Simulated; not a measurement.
# Quick settings and what they miss: NaCl (Pm-3m, 2 atoms in the cell)

Self-consistent single point.

```yaml
crystal:
  lattice:
    - [3.46472, 0.00000, 0.00000]
    - [0.00000, 3.46472, 0.00000]
    - [0.00000, 0.00000, 3.46472]
  atoms:
    - { symbol: Na, position: [0.00000, 0.00000, 0.00000] }
    - { symbol: Cl, position: [0.50000, 0.50000, 0.50000] }
```

Method: PBEsol, default PAW files made with PBE (plane waves).

Base settings: basis.ecutwfc = 30.9 Ry; kpoints.mp_grid.grid = 7 7 7; hamiltonian.xc = pbesol; hamiltonian.pseudopotentials = {kind: paw} (the program's default PAW files); scf.occupations.method = fixed.

Tight run (finer mesh or higher cutoff; not a proven limit): basis.ecutwfc: 30.9 Ry → 43.4 Ry; kpoints.mp_grid.grid: 7 7 7 → 10 10 10; scf.convergence.dr2_threshold: default (1e-07 eV) → 1e-09 eV. It gave top of the valence band (on the code's own zero) 2.58 eV; gap on the k-point mesh 3.94 eV; pressure -0.43 GPa.

Quick runs, as changes from the base:
- A: the base itself
- B: basis.ecutwfc: 30.9 Ry → 21.7 Ry; kpoints.mp_grid.grid: 7 7 7 → 8 8 8
- C: basis.ecutwfc: 30.9 Ry → 18.4 Ry; kpoints.mp_grid.grid: 7 7 7 → 6 6 6; scf.occupations.method: fixed → methfessel_paxton; scf.occupations.width: default → 0.01 Ry
- D: basis.ecutwfc: 30.9 Ry → 21.7 Ry; kpoints.mp_grid.grid: 7 7 7 → 4 4 4; scf.occupations.method: fixed → methfessel_paxton; kpoints.mp_grid.shift: default → 0.5 0.5 0.5; scf.occupations.width: default → 0.0147 Ry
- E: basis.ecutwfc: 30.9 Ry → 15.4 Ry; kpoints.mp_grid.grid: 7 7 7 → 8 8 8; kpoints.mp_grid.shift: default → 0.5 0.5 0.5
- F: basis.ecutwfc: 30.9 Ry → 24.6 Ry; kpoints.mp_grid.grid: 7 7 7 → 6 6 6; scf.occupations.method: fixed → fermi_dirac; scf.occupations.width: default → 0.0367 Ry; scf.convergence.dr2_threshold: default (1e-07 eV) → 0.0001 eV
- G: kpoints.mp_grid.grid: 7 7 7 → 3 3 3; hamiltonian.xc: pbesol → b3lyp [B3LYP]
- H: kpoints.mp_grid.grid: 7 7 7 → 2 2 2; hamiltonian.xc: pbesol → hse06 [HSE06]

Energies are extrapolated to zero smearing width, which holds to low order in the width alone.

Dashes: energy of G, H, another energy zero; count of G, H, another kind of functional, whose work the count does not hold.

Gaps are read on each run's own mesh, which may miss the band edges.

† marks runs with another functional, U, potentials or spin treatment: their distance from the tight run is not a convergence error alone.

The count of work is k-points × plane waves × bands × iterations; it is no time. 

Pressures in the table are the program's without its Pulay estimate, at a fixed set of plane waves; the tight run's value above holds the estimate.

The starting cell comes from a database of computed structures (which also holds hypothetical and non-ambient phases and stackings), without a prior relaxation at this level. Its lattice was rescaled by a random factor within 2.5 % of one.

```tsv
run	energy less tight (meV/atom)	pressure less tight (GPa)	gap on the mesh less tight (eV)	count of work / tight
A	0.3	0.00	0.029	0.18
B	34.8	-2.47	-0.001	0.18
C	239.4	-12.39	-0.008	0.082
D	29.2	-2.56	1.767	0.021
E	1139.1	-45.92	0.458	0.058
F	9.4	-0.40	0.003	0.15
G†	–	2.20	1.959	–
H†	–	4.93	1.425	–
```

Among the runs at the tight run's level, the energy misses run from 0.3 to 1139.1 meV/atom.

Keys are those of the program.
